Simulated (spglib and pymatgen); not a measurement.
HfGa$_{2}$Co: a form to analyse

A powder of HfGa₂Co is tetragonal.

Simulated powder pattern, Cu Kα, λ = 1.54184 Å (kinematic, ideal powder, no thermal factors, no anomalous dispersion; the 18 strongest lines at most, above 1 %, up to 2θ = 90°):

```tsv
2θ (°)	I/Imax (%)
22.09	16
24.65	31
28.77	17
37.13	76
38.64	90
38.78	100
40.10	24
40.35	56
42.16	27
43.13	48
44.85	38
45.78	22
46.35	24
54.16	19
62.76	14
70.17	15
71.98	17
76.26	20
```

### Question
What lattice and cell parameters give these lines?

### Answer
Centring I, a = b = 12.125 Å, c = 8.049 Å, α = β = γ = 90.00°. Lines: 22.09° (002), 24.65° (301), 28.77° (321), 37.13° (402), 38.64° (332), 38.78° (431)+(501), 40.10° (422), 40.35° (303), 42.16° (440), 43.13° (323), 44.85° (600), 45.78° (413), 46.35° (114), 54.16° (701), 62.76° (732), 70.17° (435)+(505), 71.98° (743)+(813), 76.26° (734). The structure behind the pattern has space group I4mm (No. 107); the lines alone need not fix it.

The structure is the DFT-relaxed one (GGA, GGA+U or r2SCAN) of Materials Project entry mp-21660. Worked out with spglib and pymatgen to 0.01 Å.
